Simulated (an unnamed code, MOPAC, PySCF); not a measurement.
System: isopropyl alcohol, C3H8O, net charge 0, singlet state. SMILES: CC(O)C
Structure (B3LYP-D3(BJ)/def2-TZVP (unnamed code) minimum search):
```xyz
12

O      0.0347     1.3712    -0.1556
C     -0.0020     0.0373     0.3642
H      0.8765     1.7719     0.0865
H      0.0091     0.0792     1.4623
C     -1.3197    -0.5631    -0.0881
C      1.1999    -0.7688    -0.1098
H     -1.3550    -0.6146    -1.1781
H      1.2108    -0.8247    -1.2002
H     -2.1540     0.0500     0.2534
H      2.1353    -0.3089     0.2197
H     -1.4404    -1.5708     0.3127
H      1.1710    -1.7843     0.2909
```

Property: size of the dipole moment, in D. Terms: LANL2DZ all-electron up to Ne; 6-311+G** with 5d; spin-orbit terms left out; non-relativistic; dispersion terms only where a functional's name holds one; PM7 with its own dispersion and hydrogen-bond terms; 6-31G* and kin with 6d, 5d where marked. First-principles rows: single points at B3LYP-D3(BJ) geometries (unnamed code). Semi-empirical rows: dipoles at the shared geometry.

Measured values: NIST CCCBDB, as tabulated in the package chemicals; dipoles are vibrational averages and may belong to another conformer or a mix. 

Value to compare with, the measured value: 1.58 D.

| level | program | size of the dipole moment (D) | error |
|---|---|---|---|
| PM7 | MOPAC | 1.99 | 0.41 |
| MNDO | MOPAC | 1.56 | -0.02 |
| SVWN5/6-31G* | unnamed code | 1.53 | -0.05 |
| PBE/3-21G | unnamed code | 1.55 | -0.03 |
| PBE/6-31G* | unnamed code | 1.48 | -0.10 |
| PBE/def2-SVP | unnamed code | 1.46 | -0.12 |
| B3LYP/3-21G | unnamed code | 1.63 | 0.05 |
| B3LYP/LANL2DZ | unnamed code | 2.04 | 0.46 |
| B3LYP/6-31G | unnamed code | 1.87 | 0.29 |
| B3LYP/cc-pVDZ | unnamed code | 1.45 | -0.13 |
| B3LYP/6-311+G** | unnamed code | 1.77 | 0.19 |
| PBE0/6-311+G** | unnamed code | 1.76 | 0.18 |
| M06-2X/6-311+G** | PySCF | 1.81 | 0.23 |

Among the 13 habitual levels, B3LYP/LANL2DZ lies farthest from the measured value (0.46 D); 7 of 13 lie above it, and their mean absolute error is 0.17 D, the median 0.13. One case shows no general order.

The levels are drawn from those run, B3LYP/6-31G* more often than the rest, none by its result; runs whose electronic state is in doubt are left out.
